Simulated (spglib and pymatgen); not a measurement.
## La5Ir2: a form to analyse

```cif
data_Ir8La20
_chemical_formula_sum 'La20 Ir8'
_space_group_name_H-M_alt 'C2/c'
_space_group_IT_number 15
_space_group_name_Hall '-C 2yc'
_cell_length_a 17.05234
_cell_length_b 6.84091
_cell_length_c 7.38495
_cell_angle_alpha 90.000
_cell_angle_beta 95.271
_cell_angle_gamma 90.000
loop_
_atom_site_label
_atom_site_type_symbol
_atom_site_symmetry_multiplicity
_atom_site_Wyckoff_symbol
_atom_site_fract_x
_atom_site_fract_y
_atom_site_fract_z
_atom_site_occupancy
La1 La 8 f 0.09163 0.10592 0.41027 1
La2 La 8 f 0.28461 0.06535 0.17138 1
La3 La 4 e 0.00000 0.57276 0.25000 1
Ir1 Ir 8 f 0.11253 0.29053 0.08145 1
```

### Question
Compute the powder pattern for neutron radiation (λ = 1.5401 Å).

### Answer
Simulated powder pattern, neutron, λ = 1.5401 Å (kinematic, ideal powder, no thermal factors, coherent scattering alone; the 30 strongest lines at most, above 1 %, up to 2θ = 90°):

```csv
2θ (°),d (Å),I/Imax (%),hkl
18.76,4.725,88,(111)
28.75,3.101,55,(021)
29.33,3.042,100,(510)
30.26,2.950,63,(-2 2 1)
30.64,2.915,92,(-3 1 2)+(-4 0 2)
31.05,2.877,65,(221)
32.74,2.733,97,(511)
32.92,2.718,81,(312)
33.61,2.663,72,(420)
33.64,2.661,57,(402)
35.13,2.552,39,(-4 2 1)
36.73,2.444,43,(-2 2 2)
38.05,2.362,39,(222)
38.27,2.349,68,(-6 0 2)
38.89,2.313,81,(-1 1 3)
39.83,2.261,36,(113)
44.09,2.051,64,(-3 3 1)+(621)
44.95,2.014,41,(331)
49.01,1.856,34,(-5 3 1)
49.59,1.836,37,(513)
51.20,1.782,51,(-1 1 4)
53.94,1.698,46,(10 0 0)
55.07,1.666,51,(041)
58.68,1.571,43,(822)
71.55,1.317,35,(225)
71.92,1.311,50,(443)
73.71,1.284,38,(-6 4 3)
74.71,1.269,57,(550)
81.09,1.185,33,(-14 0 2)
81.58,1.179,36,(13 1 2)
```

Coordinates from mp-1104396 of the Materials Project (computed, not measured). (spglib and pymatgen; tolerance 0.01 Å.)
